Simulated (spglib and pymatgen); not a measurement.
Space group P-3m1 (No. 164); a = b = 5.826 Å, c = 4.797 Å, α = β = 90.00°, γ = 120.00°

```csv
atom,site,symmetry,x,y,z
Tl,2d,3m.,0.3333,0.6667,0.3067
Ge,1a,-3m.,0.0000,0.0000,0.0000
F,6i,.m.,0.2971,0.1486,0.2132
```

All Tl atoms are moved by 0.15 Å along [110], the rest is kept.

Question: What space group results, and how do the sites split?

Answer: Monoclinic, point group 2 (order 2, from 12), Pearson symbol mS18. Sites in one of the equivalent settings:

Space group C2 (No. 5); a = 10.0901 Å, b = 5.8255 Å, c = 4.7974 Å, α = β = γ = 90.00°

| atom | site | symmetry | x | y | z |
|---|---|---|---|---|---|
| Tl | 4c | 1 | 0.3333 | 0.0257 | 0.3067 |
| Ge | 2a | 2 | 0.0000 | 0.0000 | 0.0000 |
| F | 4c | 1 | 0.1486 | 0.0000 | 0.7868 |
| F | 4c | 1 | 0.0743 | 0.7772 | 0.2132 |
| F | 4c | 1 | 0.0743 | 0.2228 | 0.2132 |

The structure is the DFT-relaxed one (GGA, GGA+U or r2SCAN) of Materials Project entry mp-1208162. Analysis: spglib and pymatgen, 0.01 Å.
